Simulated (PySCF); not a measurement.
Gas-phase reaction: InH2Cl + 2 HCl ⇌ InCl3 + 2 H2

Computed with PySCF and rigid-rotor harmonic-oscillator thermochemistry at 1 bar. † marks an energy on the PBE0/def2-TZVP geometry and frequencies; other levels use their own. MP2 freezes the core. All species are closed-shell singlets. In: scalar-relativistic def2 core potential, no spin-orbit coupling. InH2Cl: computed as isolated molecules; such fragments, hydroxides, amides, oligomers or adducts are transient or little studied in the gas. MP2 isn't extrapolated to the basis-set limit.

MP2/def2-SVP† gives ΔH°(298 K) = -190 kJ.

**Question.** What do PBE/def2-SVP, LDA/def2-TZVP†, PBE/def2-TZVP† give?

**Answer.** PBE/def2-SVP: -171 kJ; LDA/def2-TZVP†: -153 kJ; PBE/def2-TZVP†: -171 kJ. For scale, ΔH°(298 K) is -190 kJ at this level, -176 kJ at ωB97M-V/def2-TZVP†, and runs from -210 to -153 kJ over the 18 levels computed.
